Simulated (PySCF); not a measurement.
Calculation: PBE-D3(BJ)/def2-TZVP // PBE-D3(BJ)/def2-SVP run with PySCF. All species are isolated molecules in the gas phase. 

Reference species: [Mo(Cl)(CH3)5] (neutral, multiplicity 1).

| Property | Result |
|---|---|
| mean distance from the central atom to its bonded neighbours | 2.186 Å |
| HOMO | -6.36 eV |

Changed species: [Mo(Cl)2(CH3)4] (4 of 6 Cl replaced by CH3; the reference has 5 of 6 Cl replaced by CH3).

Question: Predict the effect on the mean distance from the central atom to its bonded neighbours and HOMO.

Answer: the mean distance from the central atom to its bonded neighbours rises by 0.035 Å, to 2.221 Å; the HOMO rises by 0.14 eV, to -6.22 eV.
